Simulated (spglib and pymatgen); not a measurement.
Simulated powder pattern, Cu Kα, λ = 1.54184 Å (kinematic, ideal powder, no thermal factors, no anomalous dispersion; the 14 strongest lines at most, above 1 %, up to 2θ = 90°):

| 2θ (°) | I/Imax (%) |
|---|---|
| 19.65 | 35 |
| 22.43 | 41 |
| 23.78 | 37 |
| 24.11 | 91 |
| 26.31 | 45 |
| 28.12 | 58 |
| 28.93 | 100 |
| 29.01 | 67 |
| 29.30 | 63 |
| 30.12 | 93 |
| 30.28 | 42 |
| 33.48 | 64 |
| 35.76 | 33 |
| 40.00 | 33 |

### Question
To which candidate does the pattern belong?
A) Zn2PHO5, P-1 (No. 2), a = 5.6113 Å, b = 5.7576 Å, c = 6.5862 Å, α = 77.93°, β = 77.67°, γ = 87.34°
B) BaZnP2O7, P-1 (No. 2), a = 5.3806 Å, b = 7.5943 Å, c = 7.6851 Å, α = 102.73°, β = 93.12°, γ = 94.00°
C) CaZn2(PO4)2, P-1 (No. 2), a = 5.0426 Å, b = 8.5375 Å, c = 9.0880 Å, α = 113.48°, β = 102.21°, γ = 94.10°
D) BaZn2Si2O7, Cmcm (No. 63), a = 13.0847 Å, b = 7.9984 Å, c = 6.7117 Å, α = β = γ = 90.00°

### Answer
B, BaZnP2O7, P-1 (No. 2), a = 5.3806 Å, b = 7.5943 Å, c = 7.6851 Å, α = 102.73°, β = 93.12°, γ = 94.00°

Other candidates: Zn2PHO5, DFT-relaxed, Materials Project mp-722516; CaZn2(PO4)2, DFT-relaxed, Materials Project mp-18308; BaZn2Si2O7, DFT-relaxed, Materials Project mp-560441.

Coordinates from mp-14345 of the Materials Project (computed, not measured). (spglib and pymatgen; tolerance 0.01 Å.)
